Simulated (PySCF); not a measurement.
Gas-phase reaction: SnH2 + 2 NH = SnH4 + N2

Method: PySCF energies (xtb for GFN2) plus ideal-gas RRHO corrections (1 bar). † marks an energy on the PBE0/def2-TZVP geometry and frequencies; other levels use their own. Open shells (unrestricted): NH (multiplicity 3); the rest are closed-shell singlets. GFN2 has no spin-polarisation term. B3LYP is the form with VWN-RPA correlation. Sn: scalar-relativistic def2 core potential, no spin-orbit coupling. SnH2: computed as isolated molecules; such fragments, hydroxides, amides, oligomers or adducts are transient or little studied in the gas. The harmonic model lacks anharmonicity and excited electronic states, which grow with temperature; levels with a mode under 35 cm⁻¹ are left out.

ΔH° and ΔS° at 298 K: B3LYP/def2-TZVP† -757 kJ, -172 J/K; GFN2-xTB -900 kJ, -173 J/K; M06-2X/def2-TZVP† -788 kJ, -172 J/K; r2SCAN/def2-TZVP† -761 kJ, -172 J/K; ωB97X-V/def2-TZVP† -807 kJ, -172 J/K.

**Question.** With the heat capacities included, give log10 K (1 bar) at 500, 800, 1400, 2000, 2500 K from B3LYP/def2-TZVP†, GFN2-xTB, M06-2X/def2-TZVP†, r2SCAN/def2-TZVP†, ωB97X-V/def2-TZVP†.

**Answer.** 
```json
[
 {"T (K)": "500", "B3LYP/def2-TZVP†": "70.1", "GFN2-xTB": "84.9", "M06-2X/def2-TZVP†": "73.3", "r2SCAN/def2-TZVP†": "70.5", "ωB97X-V/def2-TZVP†": "75.3"},
 {"T (K)": "800", "B3LYP/def2-TZVP†": "40.3", "GFN2-xTB": "49.6", "M06-2X/def2-TZVP†": "42.3", "r2SCAN/def2-TZVP†": "40.6", "ωB97X-V/def2-TZVP†": "43.6"},
 {"T (K)": "1400", "B3LYP/def2-TZVP†": "19.2", "GFN2-xTB": "24.4", "M06-2X/def2-TZVP†": "20.3", "r2SCAN/def2-TZVP†": "19.3", "ωB97X-V/def2-TZVP†": "21.0"},
 {"T (K)": "2000", "B3LYP/def2-TZVP†": "10.8", "GFN2-xTB": "14.4", "M06-2X/def2-TZVP†": "11.6", "r2SCAN/def2-TZVP†": "10.9", "ωB97X-V/def2-TZVP†": "12.1"},
 {"T (K)": "2500", "B3LYP/def2-TZVP†": "6.9", "GFN2-xTB": "9.8", "M06-2X/def2-TZVP†": "7.5", "r2SCAN/def2-TZVP†": "7.0", "ωB97X-V/def2-TZVP†": "7.9"}
]
```
